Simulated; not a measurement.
**2H-TaOS bilayer (2H stacking) in a perpendicular field**

What dipole does a perpendicular field induce in the 2H-TaOS bilayer (2H stacking)? A positive field points along +c.

Program: an electronic-structure code. Level of theory: plane-wave DFT, r2SCAN-D4, built-in PAW. Results are calculated unless marked as measured.

Most raw output is cut from this account.

### 1. Set-up

The cell holds 6 atoms: 2 S, 2 Ta and 2 O. Cell: a = 3.182 Å, b = 3.182 Å, c = 49.186 Å, α = 90.0°, β = 90.0°, γ = 120.0°. Regions: layer 1: 2H-TaOS, 3 atoms (1 S, 1 Ta and 1 O); layer 2: 2H-TaOS, 3 atoms (1 S, 1 Ta and 1 O). Vacuum lies along c.

As a file:

```cif
data_structure
_symmetry_space_group_name_H-M 'P 1'
_symmetry_Int_Tables_number 1
_cell_length_a 3.1821
_cell_length_b 3.1821
_cell_length_c 49.1864
_cell_angle_alpha 90.000
_cell_angle_beta 90.000
_cell_angle_gamma 120.000
_cell_volume 431.31
loop_
_atom_site_label
_atom_site_type_symbol
_atom_site_fract_x
_atom_site_fract_y
_atom_site_fract_z
_atom_site_occupancy
S1 S 0.33333 0.66667 0.40763 1
Ta2 Ta 0.00000 0.00000 0.44504 1
O3 O 0.33333 0.66667 0.47001 1
S4 S 0.00000 0.00000 0.52999 1
Ta5 Ta 0.33333 0.66667 0.56739 1
O6 O 0.00000 0.00000 0.59237 1
```

### 2. Relaxing the slab

The starting cell is a guess, so the in-plane lattice and the atoms are relaxed first, with the slab cut off from its images along the normal.

Input file input.yaml:

```yaml
crystal:
  lattice:
    - [3.18206, 0.0, 0.0]
    - [-1.59103, 2.7557447964, 0.0]
    - [0.0, 0.0, 49.1863536166]
  atoms:
    - { symbol: S, position: [0.3333333333, 0.6666666667, 0.4076333886] }
    - { symbol: Ta, position: [0.0, 0.0, 0.4450378919], spin: 1.0 }
    - { symbol: O, position: [0.3333333333, 0.6666666667, 0.4700120076] }
    - { symbol: S, position: [0.0, 0.0, 0.5299879924] }
    - { symbol: Ta, position: [0.3333333333, 0.6666666667, 0.5673924957], spin: 1.0 }
    - { symbol: O, position: [0.0, 0.0, 0.5923666114] }
  periodic: [true, true, false]
magnetization:
  spin_polarized: true
kpoints:
  mp_grid: { grid: [12, 12, 1] }
hamiltonian:
  xc: r2scan
  dispersion: d4
scf:
  occupations: { method: fermi_dirac, width: 0.05 }
  convergence: { dr2_threshold: 1.0e-09 }
relax:
  f_tol: 0.004
  max_steps: 90
  cell: {}
output:
  write_potential: true
  write_density: true
  volumetric_format: npy
```

Started as:

```
dft run input.yaml --threads 4 --pin off --max-ram 12288MiB --backend cpu --events-out ev --progress --plain --runs-dir out
```

It took 4.2 min on 4 threads of Intel Xeon Platinum 8488C (Sapphire Rapids), shared host; peak memory 2 GiB; 16 min of CPU time.

The steps of the relaxation:

```csv
step,energy less that of the first step (eV),largest force component (eV/Å),volume (Å³)
1,0.0000,3.2559,431.31
2,-1.2946,0.9920,426.63
3,-1.3590,0.0665,413.54
4,-1.3661,0.0520,418.31
5,-1.3662,0.0124,418.07
6,-1.3662,0.0029,418.03
7*,-1.3652,0.0029,418.03
```

Relaxation steps marked * repeat the geometry before them on a plane-wave basis chosen anew for their cell, so energy and pressure can jump there.

The run keeps the 6 symmetry operations that it works with, so distortions that break them were not tested.

```csv
cell as run,before,after,change
a (Å),3.182,3.133,-1.6 %
b (Å),3.182,3.133,-1.6 %
```

The atoms that moved most (Å, along periodic axes as changes of fractional coordinates times the final cell, across vacuum about the mean position):

```csv
atom,dx,dy,dz,length
S1,0.000,0.000,0.365,0.365
O6,0.000,0.000,-0.358,0.358
Ta5,0.000,0.000,-0.195,0.195
Ta2,0.000,0.000,0.183,0.183
O3,0.000,0.000,0.016,0.016
S4,0.000,0.000,-0.011,0.011
```

Final coordinates:

```xyz
6
Lattice="3.1327 0.0000 0.0000 -1.5663 2.7130 0.0000 0.0000 0.0000 49.1864" Properties=species:S:1:pos:R:3
S     0.0000    1.8086   20.4152
Ta    0.0000    0.0000   22.0725
O     0.0000    1.8086   23.1340
S     0.0000    0.0000   26.0575
Ta    0.0000    1.8086   27.7131
O     0.0000    0.0000   28.7782
```

This step gave:

```yaml
energy_at_zero_smearing: -22843.3180 eV
total_moment: 1.481 μB
site_moments: 0.007755, 0.2293, 0.08658, 0.009340, 0.2308, 0.08619 μB
```

Site moment by atom:

```csv
atom,site moment (μB)
S1,0.008
Ta2,0.229
O3,0.087
S4,0.009
Ta5,0.231
O6,0.086
```

The lattice constant a goes from 3.182 to 3.133 Å.

### 3. Atoms held, field 0

A sawtooth potential applies the field, turning back in the middle of the vacuum. With the dipole correction the typed value is the field outside the slab. The induced dipole is small, so the SCF threshold is tight.

The cell differs from the one that the last finished run ended in (c 49.186 → 26.363 Å).

Input file input.yaml:

```yaml
crystal:
  lattice:
    - [3.1326718186, 0.0, 0.0]
    - [-1.5663359093, 2.7129733766, 0.0]
    - [0.0, 0.0, 26.3629695551]
  atoms:
    - { symbol: S, position: [0.3333333333, 0.6666666667, 0.341387945], spin: 0.01 }
    - { symbol: Ta, position: [0.0, 0.0, 0.4042539617], spin: 0.23 }
    - { symbol: O, position: [0.3333333333, 0.6666666667, 0.4445173259], spin: 0.09 }
    - { symbol: S, position: [0.0, 0.0, 0.5554113816], spin: 0.01 }
    - { symbol: Ta, position: [0.3333333333, 0.6666666667, 0.6182107089], spin: 0.23 }
    - { symbol: O, position: [0.0, 0.0, 0.658612055], spin: 0.09 }
magnetization:
  spin_polarized: true
kpoints:
  mp_grid: { grid: [18, 18, 1] }
  band_path:
    path: [[0, 0, 0], [0.5, 0, 0], [0.33333333, 0.33333333, 0], [0, 0, 0]]
    npoints: 16
hamiltonian:
  xc: r2scan
  dispersion: d4
scf:
  occupations: { method: fermi_dirac, width: 0.05 }
  convergence: { dr2_threshold: 1.0e-10 }
efield:
  axis: 3
  dipole_correction: true
  ramp_position: 0.97
  ramp_width: 0.06
  amplitude: 0
output:
  dos: { projected: true, e_range: [-6, 5] }
  bader: true
  write_potential: true
  write_density: true
  volumetric_format: npy
  elf: true
```

Elapsed: 77 s, on 4 threads; peak memory 1.5 GiB; 5 min of CPU time.

This step gave:

```yaml
energy_at_zero_smearing: -22843.3172 eV
total_moment: 1.523 μB
site_moments: 0.008150, 0.2356, 0.09019, 0.009761, 0.2370, 0.08976 μB
work_function_upper_face: 5.735 eV
work_function_lower_face: 5.663 eV
dipole_along_the_normal: -0.003364 e·Å
step_between_the_vacuum_levels: 0.07162 eV
```

Running mean over a fixed 2.5 Å (it still follows the layers) of the planar mean; the ramp of the sawtooth is left out. Table of electron's electrostatic potential energy less the Fermi level by z:

```csv
z (Å),electron's electrostatic potential energy less the Fermi level (eV)
4,5.66
5,5.66
6,5.64
7,5.05
8,0.431
9,-5.01
10,-11.6
11,-11.4
12,-4.16
13,1.64
14,-1.47
15,-8.03
16,-12.1
17,-9.70
18,-0.850
19,4.96
20,5.72
21,5.73
22,5.73
23,5.73
```

The density of states has structure finer than the step of the table below, so its rows give means over 0.2 eV, whole bins alone (the curve runs from -6 to 1.99 eV). Peaks (eV: height): total -5.53: 13.5, -5.37: 11.9, -3.30: 5.09, -2.53: 11.2, -2.25: 9.42, -0.87: 7.33, 0.12: 7.86; up -5.53: 10.4, -5.28: 3.68, -4.81: 2.23, -3.41: 2.36, -2.53: 7.21, -2.25: 5.90, -0.87: 7.33; down -5.86: 3.62, -5.37: 9.95, -5.01: 2.43, -3.30: 4.30, -2.42: 6.68, 0.12: 7.54.

Density of states against energy, zero at the Fermi level; means over each step; values in states/eV a cell:

```csv
energy (eV),total,up,down
-5.8,6.06,2.64,3.42
-5.6,8.66,6.16,2.50
-5.4,8.99,2.69,6.30
-5.2,4.19,1.59,2.60
-5.0,2.91,1.39,1.52
-4.8,3.53,2.00,1.52
-4.6,3.65,1.60,2.05
-4.4,2.22,0.792,1.43
-4.2,1.36,0.693,0.671
-4.0,1.95,1.02,0.930
-3.8,1.75,0.851,0.901
-3.6,1.77,0.910,0.855
-3.4,2.64,1.25,1.39
-3.2,1.96,0.880,1.08
-3.0,2.30,1.26,1.04
-2.8,3.86,2.24,1.62
-2.6,8.22,4.97,3.25
-2.4,9.22,4.11,5.11
-2.2,7.25,3.38,3.87
-2.0,3.08,1.18,1.90
-1.8,1.18,0.257,0.923
-1.6,0.286,0,0.286
-1.4,0,0,0
-1.2,0.106,0.106,0
-1.0,2.28,2.28,0
-0.8,4.64,4.64,0
-0.6,0.752,0.752,0
-0.4,0.462,0.462,0
-0.2,0.420,0.390,0.0305
0.0,2.85,0.333,2.51
0.2,4.36,0.310,4.05
0.4,1.75,0.306,1.44
0.6,0.728,0.257,0.470
0.8,0.492,0.109,0.383
1.0,0.350,0.0194,0.331
1.2,0.297,0,0.297
1.4,0.286,0,0.286
1.6,0.216,0,0.216
1.8,0.0758,0,0.0758
```

Projected DOS per atom over height of the atomic layer and energy from the Fermi level. Layers: S Ta O S Ta O from below.

Ten even steps from '_' (0.00 states/eV) to '@' (3.06 states/eV), each cell a mean:
```
____________
____________
____________
____________
__::____::__
__--____--__
____________
__--____--__
__..____..__
____________
..____..____
**::..**::..
%%..--%%..--
--____::____
::____::____
..____..____
..____..____
..__....__..
::__::::__--
..__::..__--
::--@@..--@@
::::++::::==
```
Columns: height of the atomic layer (Å) from 9 to 17.4 (not evenly spaced); rows upwards: energy from the Fermi level (eV) from -5.96 to 1.96.

Projected DOS per atom, spin up over height of the atomic layer and energy from the Fermi level. Layers: S Ta O S Ta O from below.

Ten even steps from '0' (0.00 states/eV) to '9' (1.51 states/eV), each cell a mean:
```
000000
000000
000000
000000
000000
000000
010010
161161
020030
000000
000000
520520
923923
311311
100100
100100
100100
100101
202203
102102
238139
225224
```
Columns: height of the atomic layer (Å) from 9 to 17.4 (not evenly spaced); rows upwards: energy from the Fermi level (eV) from -5.96 to 1.96.

Projected DOS per atom, spin down over height of the atomic layer and energy from the Fermi level. Layers: S Ta O S Ta O from below.

Ten even steps from '_' (0.00 states/eV) to '@' (1.55 states/eV), each cell a mean:
```
____________
____________
____________
____________
__==____==__
__**..__**..
____________
____________
____________
____________
....__....__
##::..##::..
%%..--##..::
::____::____
::____::____
..____..____
..____..____
..__....__..
::__::..__::
..__--....==
::--@@..--@@
::::++::::==
```
Columns: height of the atomic layer (Å) from 9 to 17.4 (not evenly spaced); rows upwards: energy from the Fermi level (eV) from -5.96 to 1.96.

Deep bands are left out, so band numbers here count from the lowest band kept and differ from the log's. Electronic bands along the path, in eV, zero at the Fermi level; # counts the bands kept:

```csv
point,up #11,up #12,up #13,up #14,down #11,down #12,down #13,down #14
Γ,-1.79,-1.79,0.62,0.96,-1.58,-1.58,1.62,1.89
halfway,-2.24,-2.23,-0.61,-0.50,-2.09,-2.08,0.34,0.45
M,-2.20,-2.17,-1.08,-0.95,-2.13,-2.09,-0.05,0.09
halfway,-2.58,-2.56,-0.77,-0.72,-2.48,-2.45,0.24,0.30
K,-2.67,-2.66,-0.70,-0.68,-2.58,-2.57,0.41,0.41
halfway,-2.34,-2.18,-0.74,-0.67,-2.21,-2.07,0.22,0.29
Γ,-1.79,-1.79,0.62,0.96,-1.58,-1.58,1.62,1.89
```

Spin density in the ca plane at fractional y = 0.667, with atoms of S and O and Ta within 0.2 Å of it.

Ten even steps from '0' (-0.01 e/Å³) to '9' (0.12 e/Å³), each cell a mean:
```
00000000000000000012773110000000001342000000
00000000000000000013783110000000001332000000
00000000000000000012542111000000012463111000
00000000000000011001211221000001122594221000
00000000000000000000003883100001248543631100
00000000000000000000004993100001259544741100
00000000000000011001111331000001123584321100
00000000000000000012441111000001112463111000
```
Columns run along c (16.0 Å, from fractional 0.12 to 0.73 of the cell), rows up along a (3.1 Å). Atoms in or near the plane, at fractional coordinates: S at (0.34, 0.33), O at (0.44, 0.33), Ta at (0.62, 0.33).

Electrostatic potential energy in the ca plane at fractional y = 0.667, with atoms of S and O and Ta within 0.2 Å of it. With pseudopotentials it is smooth inside the atoms' cores, unlike the true potential.

Ten even steps from '0' (-44 eV) to '9' (7 eV), each cell a mean:
```
99999999999999999999987545789999998778888889
99999999999999999999987545789999998778888889
99999999999999999988788766789999998888765688
99999999999999999863257888656999999987411268
99999999999999999732216887201799999985100037
99999999999999999722216887101799999985100037
99999999999999999852247888636999999987300258
99999999999999999987788767789999998888755678
```
Columns run along c (16.0 Å, from fractional 0.07 to 0.68 of the cell; values clipped at the 3rd and 97th percentile), rows up along a (3.1 Å). Atoms in or near the plane, at fractional coordinates: S at (0.34, 0.33), O at (0.44, 0.33), Ta at (0.62, 0.33).

ELF in the ca plane at fractional y = 0.667, with atoms of S and O and Ta within 0.2 Å of it. It is the smooth field of the valence electrons, not physical close to the nuclei.

Ten even steps from '0' (0.00) to '9' (0.94), each cell a mean:
```
00000000000000000123331233111000578887421356
00000000000000000012221243100001578887422356
00000000000000024677774111245300267775222124
00000000000001368998887314788730023442477521
00000000000002579994167326758850000112743751
00000000000002589993157326748850000112742651
00000000000001368998787314788730013432477621
00000000000000025788875211355300256775223223
```
Columns run along c (16.0 Å, from fractional 0.07 to 0.68 of the cell), rows up along a (3.1 Å). Atoms in or near the plane, at fractional coordinates: S at (0.34, 0.33), O at (0.44, 0.33), Ta at (0.62, 0.33).

The work function of the upper face is 5.73 eV.

### 4. Single point, field 0.03 V/Å

input.yaml, as its differences from that of step 3:

```diff
@@ -30,6 +30,4 @@
   ramp_width: 0.06
-  amplitude: 0
+  amplitude: 0.03
 output:
-  dos: { projected: true, e_range: [-6, 5] }
-  bader: true
   write_potential: true
@@ -37,2 +35 @@
   volumetric_format: npy
-  elf: true
```

It took 63 s on 4 threads; peak memory 1.5 GiB; 4 min of CPU time.

The dipole is 0.0105 e·Å, 0.0139 e·Å from its value without field.

### 5. Single point, field -0.03 V/Å

input.yaml, as its differences from that of step 4:

```diff
@@ -30,3 +30,3 @@
   ramp_width: 0.06
-  amplitude: 0.03
+  amplitude: -0.03
 output:
```

The job ended after 60 s (4 threads; peak memory 1.5 GiB).

The dipole is -0.0173 e·Å, -0.0139 e·Å from its value without field.

### 6. Atoms held, field 0.15 V/Å

input.yaml, as its differences from that of step 5:

```diff
@@ -28,5 +28,5 @@
   dipole_correction: true
-  ramp_position: 0.97
-  ramp_width: 0.06
-  amplitude: -0.03
+  ramp_position: 0.9378
+  ramp_width: 0.1096
+  amplitude: 0.15
 output:
```

Wall time 63 s (4 threads); peak memory 1.5 GiB.

The dipole is 0.0661 e·Å, 0.0695 e·Å from its value without field.

### 7. Atoms held, field 0.25 V/Å

input.yaml, as its differences from that of step 6:

```diff
@@ -30,3 +30,3 @@
   ramp_width: 0.1096
-  amplitude: 0.15
+  amplitude: 0.25
 output:
```

Wall time 64 s (4 threads); peak memory 1.5 GiB; 4.1 min of CPU time.

The dipole is 0.112 e·Å, 0.116 e·Å from its value without field.

### 8. Single point, field -0.25 V/Å

input.yaml, as its differences from that of step 7:

```diff
@@ -30,4 +30,6 @@
   ramp_width: 0.1096
-  amplitude: 0.25
+  amplitude: -0.25
 output:
+  dos: { projected: true, e_range: [-6, 5] }
+  bader: true
   write_potential: true
@@ -35 +37,2 @@
   volumetric_format: npy
+  elf: true
```

Run time: 79 s. Hardware: 4 threads; peak memory 1.5 GiB; 5.2 min of CPU time.

The dipole is -0.119 e·Å, -0.116 e·Å from its value without field.

### 9. Response, atoms held

This step: plane-wave DFT, r2SCAN-D4, built-in PAW; response to a field along the normal, atoms held.

The dipoles give the slope, and the difference of two potentials shows where the field is screened.

This step gave:

```
equivalent conductor thickness p/(ε₀AE) : 9.860 Å
distance between the outer atoms        : 8.363 Å
```

The dipole of the cell by applied field:

```csv
applied field (V/Å),dipole of the cell (e·Å)
-0.250,-0.119
-0.030,-0.0173
0.000,-0.00336
0.030,0.0105
0.150,0.0661
0.250,0.112
```

The total moment stays at 1.52 μB for applied field from -0.25 to 0.25 V/Å.

Local field over the applied field, running mean. From the potentials at -0.03 and 0.03 V/Å; running mean over 2.5 Å. The local field over applied field by z:

```csv
z (Å),local field over applied field
5,0.998
6,0.977
7,0.835
8,0.510
9,0.188
10,0.0478
11,0.0178
12,-0.0198
13,-0.0229
14,-0.0251
15,-0.0171
16,0.0394
17,0.218
18,0.547
19,0.856
20,0.984
21,0.999
22,1.000
```

(Part 1 of 2 ends here.)

[Logs are printed without paths, hosts, clocks, repeated set-up lines and the standing remarks that a program may print on its own settings, such as how far it seeks lower states.]

[Hosts, paths, dates, database ids (printed as entryN), source tags and the programs' standing remarks are cut or masked in the printed files.]

[Maps of the electrostatic potential energy from the program leave out the sawtooth potential of an applied field or a dipole correction, so their vacuum need not be flat; planar profiles and work functions include it.]
